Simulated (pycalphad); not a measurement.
Phase fractions of Al-80Ta (at.%)

Source of the numbers: pycalphad with the COST 507 light-alloy database (1999); pressure 1 atm. No gas phase is included, though pure Al would boil below 2900 K. The database dates from 1999; later assessments differ in places, in temperatures and in the compounds included. Amounts are mole fractions of atoms. Diffusion is slow at the low end, where real alloys seldom reach equilibrium.

```
T (K)  liquid    bcc  SIGMA
-----  ------  -----  -----
2900    1.000      -      -
2750    0.787  0.213      -
2600    0.632  0.368      -
2450    0.505  0.495      -
2300    0.364  0.636      -
2150        -  0.447  0.553
2000        -  0.395  0.605
1850        -  0.358  0.642
1700        -  0.330  0.670
1550        -  0.309  0.691
1400        -  0.292  0.708
1250        -  0.279  0.721
1100        -  0.269  0.731
950         -  0.261  0.739
800         -  0.256  0.744
650         -  0.253  0.747
500         -  0.251  0.749
```

Database names, with the compositions (at.%) that they take in these runs: SIGMA: Ta 72 Al 27.
